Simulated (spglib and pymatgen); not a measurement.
## Er3Si3Ni in C2/m

Space group C2/m (No. 12); a = 10.214 Å, b = 4.146 Å, c = 13.396 Å, α = γ = 90.00°, β = 110.60°

| atom | site | symmetry | x | y | z |
|---|---|---|---|---|---|
| Er | 4i | m | 0.0305 | 0.5000 | 0.3806 |
| Er | 4i | m | 0.3986 | 0.0000 | 0.0787 |
| Er | 4i | m | 0.2470 | 0.5000 | 0.2279 |
| Si | 4i | m | 0.1378 | 0.0000 | 0.5430 |
| Si | 4i | m | 0.0466 | 0.0000 | 0.2365 |
| Si | 4i | m | 0.1150 | 0.0000 | 0.0765 |
| Ni | 4i | m | 0.2473 | 0.0000 | 0.4023 |

Question: Generate every atomic position in the conventional cell.

Answer: 28 atoms, in fractional coordinates:

```json
[
 {"atom": "Er", "x": "0.0305", "y": "0.5000", "z": "0.3806"},
 {"atom": "Er", "x": "0.4695", "y": "0.0000", "z": "0.6194"},
 {"atom": "Er", "x": "0.5305", "y": "0.0000", "z": "0.3806"},
 {"atom": "Er", "x": "0.9695", "y": "0.5000", "z": "0.6194"},
 {"atom": "Er", "x": "0.1014", "y": "0.5000", "z": "0.9213"},
 {"atom": "Er", "x": "0.3986", "y": "0.0000", "z": "0.0787"},
 {"atom": "Er", "x": "0.6014", "y": "0.0000", "z": "0.9213"},
 {"atom": "Er", "x": "0.8986", "y": "0.5000", "z": "0.0787"},
 {"atom": "Er", "x": "0.2470", "y": "0.5000", "z": "0.2279"},
 {"atom": "Er", "x": "0.2530", "y": "0.0000", "z": "0.7721"},
 {"atom": "Er", "x": "0.7470", "y": "0.0000", "z": "0.2279"},
 {"atom": "Er", "x": "0.7530", "y": "0.5000", "z": "0.7721"},
 {"atom": "Si", "x": "0.1378", "y": "0.0000", "z": "0.5430"},
 {"atom": "Si", "x": "0.3622", "y": "0.5000", "z": "0.4570"},
 {"atom": "Si", "x": "0.6378", "y": "0.5000", "z": "0.5430"},
 {"atom": "Si", "x": "0.8622", "y": "0.0000", "z": "0.4570"},
 {"atom": "Si", "x": "0.0466", "y": "0.0000", "z": "0.2365"},
 {"atom": "Si", "x": "0.4534", "y": "0.5000", "z": "0.7635"},
 {"atom": "Si", "x": "0.5466", "y": "0.5000", "z": "0.2365"},
 {"atom": "Si", "x": "0.9534", "y": "0.0000", "z": "0.7635"},
 {"atom": "Si", "x": "0.1150", "y": "0.0000", "z": "0.0765"},
 {"atom": "Si", "x": "0.3850", "y": "0.5000", "z": "0.9235"},
 {"atom": "Si", "x": "0.6150", "y": "0.5000", "z": "0.0765"},
 {"atom": "Si", "x": "0.8850", "y": "0.0000", "z": "0.9235"},
 {"atom": "Ni", "x": "0.2473", "y": "0.0000", "z": "0.4023"},
 {"atom": "Ni", "x": "0.2527", "y": "0.5000", "z": "0.5977"},
 {"atom": "Ni", "x": "0.7473", "y": "0.5000", "z": "0.4023"},
 {"atom": "Ni", "x": "0.7527", "y": "0.0000", "z": "0.5977"}
]
```

Structure: Materials Project mp-569818, relaxed with DFT. (spglib and pymatgen; tolerance 0.01 Å.)
